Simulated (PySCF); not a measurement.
Gas-phase reaction: SnF2 + 2 H2O2 → Sn(OH)2 + 2 HOF

Energies from PySCF (xtb for GFN2), thermal terms from the rigid-rotor harmonic-oscillator model, ideal gas at 1 bar. S°(298 K) at PBE0/def2-TZVP differs from the NASA 1993 table for H2O2 (-8 J/mol/K); whether the harmonic model or the table's entry is off was not settled. † marks an energy on the PBE0/def2-TZVP geometry and frequencies; other levels use their own. MP2 and CCSD(T) freeze the core. All species are closed-shell singlets. Sn: scalar-relativistic def2 core potential, no spin-orbit coupling. No R ln 2 is added for the mirror-image form of H2O2. Sn(OH)2: computed as isolated molecules; such fragments, hydroxides, amides, oligomers or adducts are transient or little studied in the gas. MP2 isn't extrapolated to the basis-set limit; its ΔH°(298 K) is 241.2 kJ in def2-SVP and 233.4 kJ in def2-TZVPP. CCSD(T) isn't extrapolated to the basis-set limit; its ΔH°(298 K) is 231.9 kJ in def2-SVP and 224.8 kJ in def2-TZVPP. The harmonic model lacks anharmonicity and excited electronic states, which grow with temperature; levels with a mode under 35 cm⁻¹ are left out. Internal rotation in H2O2, Sn(OH)2 is treated as a harmonic vibration of one conformer, which makes the entropy rough. Warning, point group unlike the PBE0 one: H2O2 (GFN2-xTB).

```
level                ΔE electronic, kJ  ΔH°(298 K), kJ  ΔS°(298 K), J/K  ΔG°(1000 K), kJ
-------------------  -----------------  --------------  ---------------  ---------------
CCSD(T)/def2-TZVPP†                232             225               12              210
GFN2-xTB                           270             262                6              252
HF/def2-TZVP†                      264             257               12              242
MP2/def2-SVP†                      249             241               12              226
PBE/def2-SVP                       227             220               10              208
PBE/def2-TZVP†                     234             227               12              212
r2SCAN/def2-TZVP†                  238             231               12              216
```
ΔH° is lowest at PBE/def2-SVP and highest at GFN2-xTB. No reference value is set beside these.
